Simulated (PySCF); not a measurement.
Gas-phase reaction: 2 (CH3)2SiCl2 + 2 SiH4 → 2 CH2Cl2 + 2 Si2H5 + C2H6

Computed with PySCF (xtb for GFN2) and rigid-rotor harmonic-oscillator thermochemistry at 1 bar. † marks an energy on the PBE0/def2-TZVP geometry and frequencies; other levels use their own. MP2 and CCSD(T) freeze the core. Open shells (unrestricted): Si2H5 (multiplicity 2); the rest are closed-shell singlets. GFN2 has no spin-polarisation term. Si2H5: computed as isolated molecules; such fragments, hydroxides, amides, oligomers or adducts are transient or little studied in the gas. MP2 isn't extrapolated to the basis-set limit; its ΔH°(298 K) is 1039.8 kJ in def2-SVP and 1083.8 kJ in def2-TZVPP. CCSD(T) isn't extrapolated to the basis-set limit. The harmonic model lacks anharmonicity and excited electronic states, which grow with temperature; levels with a mode under 35 cm⁻¹ are left out. Internal rotation in (CH3)2SiCl2, Si2H5, C2H6 is treated as a harmonic vibration of one conformer, which makes the entropy rough.

| level | ΔE electronic, kJ | ΔH°(298 K), kJ | ΔS°(298 K), J/K | ΔG°(800 K), kJ |
|---|---|---|---|---|
| BLYP/def2-TZVP† | 966 | 952 | 223 | 779 |
| CCSD(T)/def2-SVP† | 1007 | 994 | 223 | 820 |
| GFN2-xTB | 846 | 820 | 201 | 663 |
| HF/def2-TZVP† | 990 | 976 | 223 | 803 |
| M06-2X/def2-TZVP† | 1057 | 1044 | 223 | 870 |
| MP2/def2-TZVPP† | 1097 | 1084 | 223 | 910 |
| PBE/def2-SVP | 966 | 950 | 223 | 777 |
| PBE/def2-TZVP† | 970 | 956 | 223 | 783 |
| PBE0/def2-QZVP† | 1007 | 993 | 223 | 820 |
| r2SCAN/def2-TZVP† | 1033 | 1019 | 223 | 846 |
| ωB97M-V/def2-TZVP† | 1086 | 1073 | 223 | 899 |
ΔH° is lowest at GFN2-xTB and highest at MP2/def2-TZVPP†. No reference value is set beside these.
